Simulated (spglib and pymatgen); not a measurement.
Ba2HoB2ClO6: a form to analyse

```
CELL_PARAMETERS angstrom
      6.46303     0.00000     0.00000
      0.00000     5.34575     0.00000
     -1.17828     0.00000    11.40845
ATOMIC_POSITIONS crystal
  Ba 0.09350 0.75000 0.70590
  Ba 0.90650 0.25000 0.29410
  Ba 0.34130 0.75000 0.07580
  Ba 0.65870 0.25000 0.92420
  Ho 0.34730 0.75000 0.41330
  Ho 0.65270 0.25000 0.58670
  B  0.20990 0.25000 0.57200
  B  0.79010 0.75000 0.42800
  B  0.37760 0.25000 0.22640
  B  0.62240 0.75000 0.77360
  Cl 0.14960 0.25000 0.91530
  Cl 0.85040 0.75000 0.08470
  O  0.70630 0.97280 0.73590
  O  0.29370 0.02720 0.26410
  O  0.29370 0.47280 0.26410
  O  0.70630 0.52720 0.73590
  O  0.32470 0.03040 0.56380
  O  0.67530 0.96960 0.43620
  O  0.67530 0.53040 0.43620
  O  0.32470 0.46960 0.56380
  O  0.52410 0.25000 0.14650
  O  0.47590 0.75000 0.85350
  O  0.00700 0.25000 0.59480
  O  0.99300 0.75000 0.40520
```

Compute the reciprocal basis b1, b2, b3 (a_i·b_j = 2π δ_ij).

rows in 1/Å:
```
0.9722  0.0000  0.1004
0.0000  1.1754  0.0000
0.0000  0.0000  0.5507
```

Zone volume 0.6293 Å⁻³.

Reduce the Γ-centred 4×4×2 Monkhorst–Pack mesh by symmetry and time reversal: how many points are left?

18 of 32.

Structure: Materials Project mp-558195, relaxed with DFT. (spglib and pymatgen; tolerance 0.01 Å.)
